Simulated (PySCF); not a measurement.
Gas-phase reaction: 3 Sn(CH3)4 + 4 CH4 → 3 SnH4 + 4 C4H10 (isobutane)

Method: PySCF energies (xtb for GFN2) plus ideal-gas RRHO corrections (1 bar). † marks an energy on the PBE0/def2-TZVP geometry and frequencies; other levels use their own. MP2 and CCSD(T) freeze the core. All species are closed-shell singlets. B3LYP is the form with VWN-RPA correlation. Sn: scalar-relativistic def2 core potential, no spin-orbit coupling. MP2 isn't extrapolated to the basis-set limit. CCSD(T) isn't extrapolated to the basis-set limit.

```csv
level,"ΔH°(298 K), kJ"
B3LYP/def2-TZVP†,(withheld)
CCSD(T)/def2-SVP†,94
GFN2-xTB,(withheld)
MP2/def2-TZVPP†,334
PBE/def2-SVP,(withheld)
PBE0/def2-SVP†,124
LDA/def2-TZVP†,137
ωB97M-V/def2-TZVP†,(withheld)
ωB97X-V/def2-TZVP†,224
```

### Question
Complete the blanks.

### Answer

- B3LYP/def2-TZVP†, ΔH°(298 K), kJ: 252
- GFN2-xTB, ΔH°(298 K), kJ: -498
- PBE/def2-SVP, ΔH°(298 K), kJ: 133
- ωB97M-V/def2-TZVP†, ΔH°(298 K), kJ: 243
